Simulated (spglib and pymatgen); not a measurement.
# Dy(Co$_{2}$B)$_{6}$: one structure

A powder of Dy(Co2B)6 is trigonal.

Simulated powder pattern, Mo Kα, λ = 0.71073 Å (kinematic, ideal powder, no thermal factors, no anomalous dispersion; the 18 strongest lines at most, above 1 %, up to 2θ = 45°):

```json
[
 {"2θ (°)": "11.45", "I/Imax (%)": "9.7"},
 {"2θ (°)": "14.40", "I/Imax (%)": "15"},
 {"2θ (°)": "14.92", "I/Imax (%)": "38"},
 {"2θ (°)": "15.08", "I/Imax (%)": "31"},
 {"2θ (°)": "18.72", "I/Imax (%)": "59"},
 {"2θ (°)": "18.98", "I/Imax (%)": "100"},
 {"2θ (°)": "21.28", "I/Imax (%)": "25"},
 {"2θ (°)": "22.46", "I/Imax (%)": "21"},
 {"2θ (°)": "24.13", "I/Imax (%)": "9.6"},
 {"2θ (°)": "26.28", "I/Imax (%)": "24"},
 {"2θ (°)": "27.64", "I/Imax (%)": "20"},
 {"2θ (°)": "28.57", "I/Imax (%)": "14"},
 {"2θ (°)": "33.36", "I/Imax (%)": "10"},
 {"2θ (°)": "33.83", "I/Imax (%)": "9.6"},
 {"2θ (°)": "35.97", "I/Imax (%)": "9.8"},
 {"2θ (°)": "36.12", "I/Imax (%)": "10"},
 {"2θ (°)": "36.88", "I/Imax (%)": "10"},
 {"2θ (°)": "39.21", "I/Imax (%)": "11"}
]
```

Question: What lattice and cell parameters give these lines?

Answer: Centring R, a = b = 9.379 Å, c = 7.409 Å, α = β = 90.00°, γ = 120.00°. Lines: 11.45° (0 2 -2 1), 14.40° (2 1 -3 1), 14.92° (2 0 -2 2), 15.08° (3 0 -3 0), 18.72° (1 1 -2 3), 18.98° (1 3 -4 1), 21.28° (3 1 -4 2), 22.46° (3 0 -3 3)+(0 3 -3 3), 24.13° (2 2 -4 3), 26.28° (3 3 -6 0), 27.64° (5 0 -5 2), 28.57° (1 4 -5 3)+(4 1 -5 3), 33.36° (3 1 -4 5), 33.83° (0 5 -5 4), 35.97° (5 2 -7 3)+(2 5 -7 3), 36.12° (7 0 -7 1)+(3 5 -8 1), 36.88° (0 3 -3 6)+(3 0 -3 6), 39.21° (4 4 -8 3). The structure behind the pattern has space group R-3m, hexagonal axes (No. 166); the lines alone need not fix it.

Coordinates from mp-1106057 of the Materials Project (computed, not measured). Worked out with spglib and pymatgen to 0.01 Å.
